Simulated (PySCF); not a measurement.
Gas-phase reaction: 2 MoO₂(OH)₂ + 3 O₂ ⇌ 2 MoO₃ + 4 HO₂

Energies from PySCF, thermal terms from the rigid-rotor harmonic-oscillator model, ideal gas at 1 bar. S°(298 K) at PBE0/def2-TZVP differs from the NASA 1993 table for MoO₃ (+7 J/mol/K); whether the harmonic model or the table's entry is off was not settled. † marks an energy on the PBE0/def2-TZVP geometry and frequencies. CCSD(T) freezes the core. Open shells (unrestricted): O₂ (multiplicity 3), HO₂ (multiplicity 2); the rest are closed-shell singlets. Mo: scalar-relativistic def2 core potential, no spin-orbit coupling. No R ln 2 is added for the mirror-image form of MoO₂(OH)₂. CCSD(T) isn't extrapolated to the basis-set limit; its ΔH°(298 K) is 1131.5 kJ in def2-SVP and 1107.7 kJ in def2-TZVPP. The harmonic model lacks anharmonicity and excited electronic states, which grow with temperature; levels with a mode under 35 cm⁻¹ are left out. Strong static correlation: MoO₃. Warning, large T1 diagnostic: MoO₂(OH)₂, MoO₃ (CCSD(T)/def2-SVP†).

ΔH° and ΔS° at 298 K: BLYP/def2-TZVP† 1036 kJ, 206 J/K; CCSD(T)/def2-SVP† 1132 kJ, 206 J/K; PBE0/def2-QZVP† 1111 kJ, 206 J/K; PBE0/def2-SVP† 1143 kJ, 206 J/K.

Question: With the heat capacities included, give log10 K (1 bar) at 600, 800, 1400, 1600, 1800 K from BLYP/def2-TZVP†, CCSD(T)/def2-SVP†, PBE0/def2-QZVP†, PBE0/def2-SVP†.

Answer: 
```csv
T (K),BLYP/def2-TZVP†,CCSD(T)/def2-SVP†,PBE0/def2-QZVP†,PBE0/def2-SVP†
600,-79.8,-88.1,-86.4,-89.1
800,-57.6,-63.8,-62.5,-64.6
1400,-29.4,-32.9,-32.2,-33.3
1600,-24.7,-27.8,-27.2,-28.2
1800,-21.1,-23.9,-23.3,-24.2
```
